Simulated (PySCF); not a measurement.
Gas-phase reaction: 2 Al(CH3)3 + 2 CH3 ⇌ 2 AlH(CH3)2 + C4H10 (isobutane)

Energies from PySCF, thermal terms from the rigid-rotor harmonic-oscillator model, ideal gas at 1 bar. † marks an energy on the PBE0/def2-TZVP geometry and frequencies; other levels use their own. Open shells (unrestricted): CH3 (multiplicity 2); the rest are closed-shell singlets. Methyl groups turn as free rotors in Al(CH3)3, AlH(CH3)2. AlH(CH3)2: computed as isolated molecules; such fragments, hydroxides, amides, oligomers or adducts are transient or little studied in the gas. The harmonic model lacks anharmonicity and excited electronic states, which grow with temperature; levels with a mode under 35 cm⁻¹ are left out. Internal rotation in C4H10 (isobutane) is treated as a harmonic vibration of one conformer, which makes the entropy rough.

ΔH° and ΔS° at 298 K: PBE/def2-SVP -326 kJ, -173 J/K; PBE/def2-TZVP† -294 kJ, -170 J/K; r2SCAN/def2-TZVP† -259 kJ, -170 J/K; LDA/def2-TZVP† -387 kJ, -170 J/K; ωB97X-V/def2-TZVP† -314 kJ, -170 J/K.

Q: With the heat capacities included, give log10 K (1 bar) at 600, 1000, 1200, 1400, 1800 K from PBE/def2-SVP, PBE/def2-TZVP†, r2SCAN/def2-TZVP†, LDA/def2-TZVP†, ωB97X-V/def2-TZVP†.

A: 
```csv
T (K),PBE/def2-SVP,PBE/def2-TZVP†,r2SCAN/def2-TZVP†,LDA/def2-TZVP†,ωB97X-V/def2-TZVP†
600,19.1,16.4,13.4,24.5,18.2
1000,7.6,6.0,4.2,10.9,7.1
1200,4.8,3.5,2.0,7.5,4.4
1400,2.8,1.7,0.4,5.2,2.4
1800,0.2,-0.7,-1.7,2.0,-0.1
```
